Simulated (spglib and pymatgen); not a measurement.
**Cs2LiInBr6 in Fm-3m**

```cif
data_Br24Cs8In4Li4
_chemical_formula_sum 'Cs8 Li4 In4 Br24'
_space_group_name_H-M_alt 'Fm-3m'
_space_group_IT_number 225
_space_group_name_Hall '-F 4 2 3'
_cell_length_a 11.09279
_cell_length_b 11.09279
_cell_length_c 11.09279
_cell_angle_alpha 90.000
_cell_angle_beta 90.000
_cell_angle_gamma 90.000
loop_
_atom_site_label
_atom_site_type_symbol
_atom_site_symmetry_multiplicity
_atom_site_Wyckoff_symbol
_atom_site_fract_x
_atom_site_fract_y
_atom_site_fract_z
_atom_site_occupancy
Cs1 Cs 8 c 0.25000 0.25000 0.25000 1
Li1 Li 4 a 0.00000 0.00000 0.00000 1
In1 In 4 b 0.50000 0.50000 0.50000 1
Br1 Br 24 e 0.00000 0.00000 0.25407 1
```

Question: How many optical modes are there at Γ, of which symmetry, and which show in IR and Raman spectra?

Answer: Point group m-3m, 10 atoms in the primitive cell, 30 modes. Γ = A1g + Eg + T1g + 2T2g + 5T1u + T2u. Acoustic: T1u. IR active: 4T1u. Raman active: A1g + Eg + 2T2g. Silent: T1g + T2u. (Labels as in phonopy's character tables, standard setting.)

Structure: Materials Project mp-989405, relaxed with DFT. (spglib and pymatgen; tolerance 0.01 Å.)
